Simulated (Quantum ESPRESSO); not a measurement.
Rb$_{2}$LiSbF$_{6}$ (changed cell): field gradients at the nuclei

```yaml
crystal:
  lattice:
    - [0.00000, 4.33458, 4.46593]
    - [4.33458, 0.00000, 4.46593]
    - [4.33458, 4.33458, 0.00000]
  atoms:
    - { symbol: Rb, position: [0.75000, 0.75000, 0.75000] }
    - { symbol: Rb, position: [0.25000, 0.25000, 0.25000] }
    - { symbol: Li, position: [0.50000, 0.50000, 0.50000] }
    - { symbol: Sb, position: [0.00000, 0.00000, 0.00000] }
    - { symbol: F, position: [0.74406, 0.25594, 0.25594] }
    - { symbol: F, position: [0.25594, 0.74406, 0.74406] }
    - { symbol: F, position: [0.25594, 0.74406, 0.25594] }
    - { symbol: F, position: [0.74406, 0.25594, 0.74406] }
    - { symbol: F, position: [0.24880, 0.24880, 0.75120] }
    - { symbol: F, position: [0.75120, 0.75120, 0.24880] }
```
The cell was made here from a computed Materials Project entry: strained by +2 % along the cube axis and by -1 % across it, atoms relaxed (PBE without dispersion, pw.x of a modified build of Quantum ESPRESSO, symmetry kept). The parent is Rb2LiSbF6 in Fm-3m; whether this form has been observed was not checked. Stability against distortions was not tested.

Convention: |Vzz| is the largest principal value, η_Q = (Vxx − Vyy)/Vzz, |C_Q| = |eQVzz/h|. Cores are frozen. Against all-electron runs on small test molecules, this scheme's |Vzz| missed by −6 to +4 % (−29 % in KF) on F. Sb had no test against all-electron runs. Spin–orbit coupling is left out, a limit on Sb.

Quadrupole moments taken as inputs (sizes, barn, from the tables of PySCF and pymatgen): ⁸⁵Rb 0.276, ⁷Li 0.0401, ¹²¹Sb 0.543.

**Question.** What do the calculations give at each independent site (field gradients by the PAW reconstruction of the field gradient on a scalar-relativistic PBE ground state (Quantum ESPRESSO, JTH datasets), 22.5 Ha, k-mesh 5×5×5 through Γ)?

**Answer.** 
```json
[
 {"site": "Rb (atoms 1, 2)", "site symmetry": "-4m2", "Vzz (10²¹ V/m²)": "under 0.2", "η_Q": "–", "∣C_Q∣ (MHz)": "under 1.3 (⁸⁵Rb)"},
 {"site": "Li (atom 3)", "site symmetry": "4/mmm", "Vzz (10²¹ V/m²)": "under 0.2", "η_Q": "–", "∣C_Q∣ (MHz)": "under 0.19 (⁷Li)"},
 {"site": "Sb (atom 4)", "site symmetry": "4/mmm", "Vzz (10²¹ V/m²)": "-0.27", "η_Q": "0.00", "∣C_Q∣ (MHz)": "3.48 (¹²¹Sb)"},
 {"site": "F1 (atoms 5, 6, 7, 8)", "site symmetry": "m2m", "Vzz (10²¹ V/m²)": "6.25", "η_Q": "0.05", "∣C_Q∣ (MHz)": "–"},
 {"site": "F2 (atoms 9, 10)", "site symmetry": "4mm", "Vzz (10²¹ V/m²)": "6.10", "η_Q": "0.00", "∣C_Q∣ (MHz)": "–"}
]
```
